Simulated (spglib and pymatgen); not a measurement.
```cif
data_Cr4Lu2O16Y2
_chemical_formula_sum 'Y2 Lu2 Cr4 O16'
_space_group_name_H-M_alt 'I-4m2'
_space_group_IT_number 119
_space_group_name_Hall 'I -4 -2'
_cell_length_a 7.15542
_cell_length_b 7.15542
_cell_length_c 6.25929
_cell_angle_alpha 90.000
_cell_angle_beta 90.000
_cell_angle_gamma 90.000
loop_
_atom_site_label
_atom_site_type_symbol
_atom_site_symmetry_multiplicity
_atom_site_Wyckoff_symbol
_atom_site_fract_x
_atom_site_fract_y
_atom_site_fract_z
_atom_site_occupancy
Y1 Y 2 a 0.00000 0.00000 0.00000 1
Lu1 Lu 2 c 0.00000 0.50000 0.25000 1
Cr1 Cr 2 d 0.50000 0.00000 0.25000 1
Cr2 Cr 2 b 0.00000 0.00000 0.50000 1
O1 O 8 i 0.31716 0.00000 0.07121 1
O2 O 8 i 0.00000 0.18731 0.32605 1
```

Q: Describe the stacking of atomic layers parallel to (110) and the surface mesh of an ideal cut.

A: Surface mesh 5.949 Å × 5.949 Å, angle 116.5°, area 31.67 Å². The stacking repeats (up to a lateral shift) every 5.060 Å. Layers (atoms within 0.1 Å grouped), per mesh:

```
layer  height (Å)  atoms  gap to next (Å)
-----  ----------  -----  ---------------
1            0.00     O2             0.66
2            0.66     O2             0.93
3            1.58  Cr Lu             0.93
4            2.51     O2             0.66
5            3.16     O2             0.95
6            4.11   Cr Y             0.95
```

Structure: Materials Project mp-1215972, relaxed with DFT. Analysis: spglib and pymatgen, 0.01 Å.
